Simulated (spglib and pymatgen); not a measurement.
**KGaH4 in Pnma**

```cif
data_H16Ga4K4
_chemical_formula_sum 'K4 Ga4 H16'
_space_group_name_H-M_alt 'Pnma'
_space_group_IT_number 62
_space_group_name_Hall '-P 2ac 2n'
_cell_length_a 8.97474
_cell_length_b 5.50906
_cell_length_c 7.22928
_cell_angle_alpha 90.000
_cell_angle_beta 90.000
_cell_angle_gamma 90.000
loop_
_atom_site_label
_atom_site_type_symbol
_atom_site_symmetry_multiplicity
_atom_site_Wyckoff_symbol
_atom_site_fract_x
_atom_site_fract_y
_atom_site_fract_z
_atom_site_occupancy
K1 K 4 c 0.18237 0.25000 0.15819 1
Ga1 Ga 4 c 0.06195 0.25000 0.68969 1
H1 H 4 c 0.10066 0.75000 0.39307 1
H2 H 4 c 0.18906 0.25000 0.53784 1
H3 H 8 d 0.08313 0.01660 0.81766 1
```

**Question.** Describe the stacking of atomic layers parallel to (010) and the surface mesh of an ideal cut.

**Answer.** Surface mesh 7.229 Å × 8.975 Å, angle 90.0°, area 64.88 Å². The stacking repeats (up to a lateral shift) every 5.509 Å. Layers (atoms within 0.1 Å grouped), per mesh:

| layer | height (Å) | atoms | gap to next (Å) |
|---|---|---|---|
| 1 | 0.00 | H2 | 0.18 |
| 2 | 0.18 | H2 | 1.29 |
| 3 | 1.47 | Ga2 H4 K2 | 1.29 |
| 4 | 2.75 | H2 | 0.18 |
| 5 | 2.94 | H2 | 1.29 |
| 6 | 4.22 | Ga2 H4 K2 | 1.29 |

Coordinates from mp-696983 of the Materials Project (computed, not measured). (spglib and pymatgen; tolerance 0.01 Å.)
